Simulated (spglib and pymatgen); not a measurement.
```yaml
crystal:
  lattice:
    - [-3.26203, 3.26203, 2.72155]
    - [3.26203, -3.26203, 2.72155]
    - [3.26203, 3.26203, -2.72155]
  atoms:
    - { symbol: Zr, position: [0.00000, 0.00000, 0.00000] }
    - { symbol: Ti, position: [0.75000, 0.25000, 0.50000] }
    - { symbol: Ti, position: [0.25000, 0.75000, 0.50000] }
    - { symbol: Ga, position: [0.30470, 0.30470, 0.60940] }
    - { symbol: Ga, position: [0.69530, 0.69530, 0.39060] }
    - { symbol: Ga, position: [0.30470, 0.69530, 0.00000] }
    - { symbol: Ga, position: [0.69530, 0.30470, 0.00000] }
```

**Question.** Give it as an XYZ file.

**Answer.** 
```xyz
7
Lattice="-3.2620 3.2620 2.7216 3.2620 -3.2620 2.7216 3.2620 3.2620 -2.7216" Properties=species:S:1:pos:R:3 pbc="T T T"
Zr     0.0000     0.0000     0.0000
Ti     0.0000     3.2620     1.3608
Ti     3.2620     0.0000     1.3608
Ga     1.9879     1.9879     0.0000
Ga     1.2741     1.2741     2.7216
Ga     4.5362     1.9879     0.0000
Ga     1.9879     4.5362     0.0000
```

Structure: Materials Project mp-1025304, relaxed with DFT. Analysis: spglib and pymatgen, 0.01 Å.
